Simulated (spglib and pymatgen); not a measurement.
```cif
data_Al18Au3Dy6Si12
_chemical_formula_sum 'Dy6 Al18 Si12 Au3'
_space_group_name_H-M_alt 'R-3m :H'
_space_group_IT_number 166
_space_group_name_Hall '-R 3 2"'
_cell_length_a 4.20828
_cell_length_b 4.20828
_cell_length_c 50.34441
_cell_angle_alpha 90.000
_cell_angle_beta 90.000
_cell_angle_gamma 120.000
loop_
_atom_site_label
_atom_site_type_symbol
_atom_site_symmetry_multiplicity
_atom_site_Wyckoff_symbol
_atom_site_fract_x
_atom_site_fract_y
_atom_site_fract_z
_atom_site_occupancy
Dy1 Dy 6 c 0.00000 0.00000 0.43453 1
Al1 Al 6 c 0.00000 0.00000 0.18548 1
Al2 Al 6 c 0.00000 0.00000 0.05228 1
Al3 Al 6 c 0.00000 0.00000 0.31685 1
Si1 Si 6 c 0.00000 0.00000 0.26567 1
Si2 Si 6 c 0.00000 0.00000 0.13512 1
Au1 Au 3 a 0.00000 0.00000 0.00000 1
```

**Question.** What layers does a cut along (001) meet, and what is the surface unit cell?

**Answer.** Surface mesh 4.208 Å × 4.208 Å, angle 120.0°, area 15.34 Å². The stacking repeats (up to a lateral shift) every 16.781 Å. Layers (atoms within 0.1 Å grouped), per mesh:

| layer | height (Å) | atoms | gap to next (Å) |
|---|---|---|---|
| 1 | 0.00 | Al | 0.64 |
| 2 | 0.64 | Si | 1.71 |
| 3 | 2.35 | Dy | 1.69 |
| 4 | 4.04 | Si | 0.77 |
| 5 | 4.81 | Al | 1.80 |
| 6 | 6.61 | Al | 0.83 |
| 7 | 7.44 | Au | 0.83 |
| 8 | 8.27 | Al | 1.80 |
| 9 | 10.08 | Al | 0.77 |
| 10 | 10.85 | Si | 1.69 |
| 11 | 12.54 | Dy | 1.71 |
| 12 | 14.25 | Si | 0.64 |
| 13 | 14.89 | Al | 1.89 |

Structure: Materials Project mp-11631, relaxed with DFT. Analysis: spglib and pymatgen, 0.01 Å.
